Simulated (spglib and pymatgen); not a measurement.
LuB2Os3 in P6/mmm

```cif
data_B2LuOs3
_chemical_formula_sum 'Lu1 B2 Os3'
_space_group_name_H-M_alt 'P6/mmm'
_space_group_IT_number 191
_space_group_name_Hall '-P 6 2'
_cell_length_a 5.51971
_cell_length_b 5.51971
_cell_length_c 3.03139
_cell_angle_alpha 90.000
_cell_angle_beta 90.000
_cell_angle_gamma 120.000
loop_
_atom_site_label
_atom_site_type_symbol
_atom_site_symmetry_multiplicity
_atom_site_Wyckoff_symbol
_atom_site_fract_x
_atom_site_fract_y
_atom_site_fract_z
_atom_site_occupancy
Lu1 Lu 1 a 0.00000 0.00000 0.00000 1
B1 B 2 c 0.33333 0.66667 0.00000 1
Os1 Os 3 g 0.50000 0.50000 0.50000 1
```

Task: Do the factor-group analysis of the Γ-point phonons.

Result: Point group 6/mmm, 6 atoms in the primitive cell, 18 modes. Γ = B1g + E2g + 3A2u + B1u + B2u + 4E1u + E2u. Acoustic: A2u + E1u. IR active: 2A2u + 3E1u. Raman active: E2g. Silent: B1g + B1u + B2u + E2u. (Labels as in phonopy's character tables, standard setting.)

Structure: Materials Project mp-2880, relaxed with DFT. By spglib and pymatgen, symprec 0.01 Å.
